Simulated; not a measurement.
Output of an unnamed-code run (abridged):

```
WARN dft: RAYON_NUM_THREADS=1 ignored (pool sized by the plan → 1); use --threads N
Pseudopotentials: kind: paw
Pseudopotential: Sb, paw, valence charge 15
Pseudopotential: Pt, paw, valence charge 18
Crystal: 12 atoms, lattice volume = 282.916 Å³
Basis set: ecut = 420 eV, 5497 PW (Γ), exchange–correlation on 90×90×90 points (8 copies of the dense FFT grid, shifted against one another)
Bands: 116, of which v1, the nominal top of the filled ones, is band 96 counted from 1 (95 counted from 0)
Symmetry: 24 space group operations
Space group: Pa-3 (ITA 205), of the structure as read, at distance tolerance 6.6e-5 Å
k-points: 11 of 125
Initial density: superposition of atomic densities (chi_scale 0.1, normalization cell, long waves kept (reshape's long-wave potential 0.00 eV rms))
Initial wavefunctions: pseudopotential atomic-orbital guess
Eigensolver: davidson
Functional: x = pbe(κ = 0.804, μ = 0.2195149727645171), c = pbe(β = 0.06672455060314922)
SCF iter   1: F=—  HF=-101985.880316 eV  |F-HF|=—  |Δ(HF+E_count)|=         —  Δρ=8.56e-2  dr2=2.83e1  ethr=3.10e-3  ⟨swp⟩=6.5  Hψ=4961  notcnv=0  defer=8
all-band conjugate gradients solve this SCF's bands
preconditioner: auto → Resta (q_TF=auto, 2.558 Å⁻¹)
SCF iter   2: F=—  HF=-101981.845694 eV  |F-HF|=—  |Δ(HF+E_count)|=    4.03e0  S|Δr|=   3.53e-4  Δρ=3.77e-2  dr2=5.40e0  ethr=3.10e-3  ⟨swp⟩=2.0  Hψ=1854  notcnv=0  defer=131
SCF iter   3: F=—  HF=-101981.006758 eV  |F-HF|=—  |Δ(HF+E_count)|=   8.39e-1  S|Δr|=    0.00e0  Δρ=5.88e-3  dr2=7.74e-2  ethr=2.81e-3  ⟨swp⟩=2.0  Hψ=1555  notcnv=0  defer=131
SCF iter   4: F=—  HF=-101981.007081 eV  |F-HF|=—  |Δ(HF+E_count)|=   3.23e-4  S|Δr|=    0.00e0  Δρ=7.11e-4  dr2=1.44e-3  ethr=4.03e-5  ⟨swp⟩=2.2  Hψ=1902  notcnv=0  defer=122
SCF iter   5: F=—  HF=-101981.007432 eV  |F-HF|=—  |Δ(HF+E_count)|=   3.51e-4  S|Δr|=    0.00e0  Δρ=2.19e-4  dr2=1.86e-4  ethr=7.50e-7  ⟨swp⟩=2.0  Hψ=2159  notcnv=0  defer=122
SCF iter   6: F=—  HF=-101981.007457 eV  |F-HF|=—  |Δ(HF+E_count)|=   2.57e-5  S|Δr|=    0.00e0  Δρ=6.36e-5  dr2=1.14e-5  ethr=9.69e-8  ⟨swp⟩=2.0  Hψ=2029  notcnv=0  defer=122
SCF iter   7: F=—  HF=-101981.007361 eV  |F-HF|=—  |Δ(HF+E_count)|=   9.61e-5  S|Δr|=    0.00e0  Δρ=1.96e-5  dr2=1.09e-6  ethr=5.95e-9  ⟨swp⟩=2.0  Hψ=2035  notcnv=0  defer=122
SCF iter   8: F=-101981.007362 eV  HF=-101981.007362 eV  |F-HF|=1.13e-8  |Δ(HF+E_count)|=   6.16e-7  S|Δr|=    0.00e0  Δρ=3.37e-6  dr2=3.44e-8  ethr=5.21e-11  ⟨swp⟩=10.3  Hψ=7066  notcnv=0
SCF 1 converged in 8 iterations: F = -101981.007362 eV  dr2 = 3.44e-8
SCF converged after 8 iterations
Stability not checked (fill_not_monotonic)
Free energy (F): -101981.007362 eV
Harris-Foulkes:  -101981.007362 eV  (|F-HF|=1.13e-8)
Internal energy: -101981.009095 eV  (E = F + TS)
E sigma→0 (E₀):  -101981.007939 eV
Entropy (-TS):   0.001733 eV (0.144 meV/atom)
Fermi energy:    13.684966 eV
--- Per-component energies (eV) ---
  E_band       = -2124.676735
  E_kinetic    = 3687.794230
  E_local      = -19980.425189  (includes V_loc(G=0)·N_el)
  E_nonlocal   = 3935.705763
  E_hartree    = 8094.227014
  E_xc         = -1719.452673
  E_vxc        = -1811.980578  (∫ρ·V_xc dr)
  E_paw        = -74295.356986  (= ΣΔE_a)
  E_vpaw       = -4144.226392  (= ΣTr[D̂ρ^β])
  E_aug_tail   = 0.005439  (compensation charges beyond the density's cutoff)
  E_ewald      = -21703.506693
  E_smearing   = 0.001733  (= −TS)
  E_closure    = 0.000000  (closes the sum)
  Σ components = -101981.007362   (vs F -101981.007362, Δ=0.00e0)
--- Forces (eV/Å), atoms counted from 1 ---
  atom   1  Sb    -0.04071032     0.04071032    -0.04071032
  atom   2  Sb     0.04071032    -0.04071032     0.04071032
  atom   3  Sb     0.04071032    -0.04071032    -0.04071032
  atom   4  Sb    -0.04071032     0.04071032     0.04071032
  atom   5  Sb    -0.04071032    -0.04071032     0.04071032
  atom   6  Sb     0.04071032     0.04071032    -0.04071032
  atom   7  Sb     0.04071032     0.04071032     0.04071032
  atom   8  Sb    -0.04071032    -0.04071032    -0.04071032
  atom   9  Pt     0.00000000    -0.00000000     0.00000000
  atom  10  Pt     0.00000000    -0.00000000     0.00000000
  atom  11  Pt     0.00000000    -0.00000000     0.00000000
  atom  12  Pt     0.00000000    -0.00000000    -0.00000000
  max |Σ_I F_I| component: 3.47e-17 eV/Å
--- Stress (GPa, compression-positive) ---
       -0.565212      -0.000000       0.000000
       -0.000000      -0.565212       0.000000
        0.000000       0.000000      -0.565212
  P = ⅓ Tr σ = -0.5652 GPa (-5.652 kbar)
  The stress holds the Pulay correction. Without it, at fixed plane waves, as pw.x and ABINIT print it: P = -0.5980 GPa
--- Band table (eV; the first three rows and the last of 11) ---
  k-point 0: bands = ["-85.1886", "-85.1886", "-85.1886", "-85.1886", "-39.3726", "-39.3726", "-39.3726", "-39.3722", "-39.3722", "-39.3722", "-39.3722", "-39.3722", "-39.2440", "-39.2439", "-39.2439", "-39.2439", "-15.4461", "-15.4461", "-15.4461", [...]
  k-point 1: bands = ["-85.1886", "-85.1886", "-85.1886", "-85.1886", "-39.3725", "-39.3725", "-39.3725", "-39.3723", "-39.3722", "-39.3722", "-39.3722", "-39.3722", "-39.2440", "-39.2439", "-39.2439", "-39.2439", "-15.4459", "-15.4458", "-15.4451", [...]
  k-point 2: bands = ["-85.1886", "-85.1886", "-85.1886", "-85.1886", "-39.3725", "-39.3725", "-39.3725", "-39.3724", "-39.3723", "-39.3723", "-39.3722", "-39.3722", "-39.2440", "-39.2440", "-39.2439", "-39.2439", "-15.4455", "-15.4454", "-15.4426", [...]
  k-point 10: bands = ["-85.1886", "-85.1886", "-85.1886", "-85.1886", "-39.3725", "-39.3725", "-39.3725", "-39.3725", "-39.3722", "-39.3722", "-39.3722", "-39.3722", "-39.2440", "-39.2439", "-39.2439", "-39.2439", "-15.4420", "-15.4419", [...]
```

The structure:

```
CELL_PARAMETERS angstrom
      6.56477     0.00000     0.00000
      0.00000     6.56477     0.00000
      0.00000     0.00000     6.56477
ATOMIC_POSITIONS crystal
  Sb 0.37525 0.12475 0.87525
  Sb 0.62475 0.87525 0.12475
  Sb 0.12475 0.87525 0.37525
  Sb 0.87525 0.12475 0.62475
  Sb 0.87525 0.37525 0.12475
  Sb 0.12475 0.62475 0.87525
  Sb 0.62475 0.62475 0.62475
  Sb 0.37525 0.37525 0.37525
  Pt 0.00000 0.50000 0.50000
  Pt 0.50000 0.50000 0.00000
  Pt 0.50000 0.00000 0.50000
  Pt 0.00000 0.00000 0.00000
```

Task: Reconstruct the input of this run.

Result: Other spellings and defaults could give the same log, and not every line can be read from it. The input that was run (DFT, PBE, plane waves, PAW files):

Input for the unnamed code:
```yaml
# Sb2Pt
crystal:
  lattice:
    - [6.564768, 0.000000, 0.000000]
    - [0.000000, 6.564768, 0.000000]
    - [0.000000, 0.000000, 6.564768]
  atoms:
    - { symbol: Sb, position_ang: [2.463429, 0.818955, 5.745813] }
    - { symbol: Sb, position_ang: [4.101339, 5.745813, 0.818955] }
    - { symbol: Sb, position_ang: [0.818955, 5.745813, 2.463429] }
    - { symbol: Sb, position_ang: [5.745813, 0.818955, 4.101339] }
    - { symbol: Sb, position_ang: [5.745813, 2.463429, 0.818955] }
    - { symbol: Sb, position_ang: [0.818955, 4.101339, 5.745813] }
    - { symbol: Sb, position_ang: [4.101339, 4.101339, 4.101339] }
    - { symbol: Sb, position_ang: [2.463429, 2.463429, 2.463429] }
    - { symbol: Pt, position_ang: [0.000000, 3.282384, 3.282384] }
    - { symbol: Pt, position_ang: [3.282384, 3.282384, 0.000000] }
    - { symbol: Pt, position_ang: [3.282384, 0.000000, 3.282384] }
    - { symbol: Pt, position_ang: [0.000000, 0.000000, 0.000000] }
basis:
  ecutwfc: 420.0
kpoints:
  mp_grid:
    grid: [5, 5, 5]
hamiltonian:
  xc: pbe
  pseudopotentials:
    paw: { folder: ./paw }
    kind: paw
scf:
  occupations:
    method: cold
    width: 0.136
output:
  forces: true
  eigenvalues: true
  stress: true
```

The starting cell comes from a database of computed structures (which also holds hypothetical and non-ambient phases and stackings), without a prior relaxation at this level. Its lattice was rescaled by a random factor within 2.5 % of one. Spin-orbit coupling is off. Spin polarisation is off. The unnamed code's pressure includes its estimate of the finite-basis (Pulay) stress.

The unnamed code is a quantum-chemistry and plane-wave program.
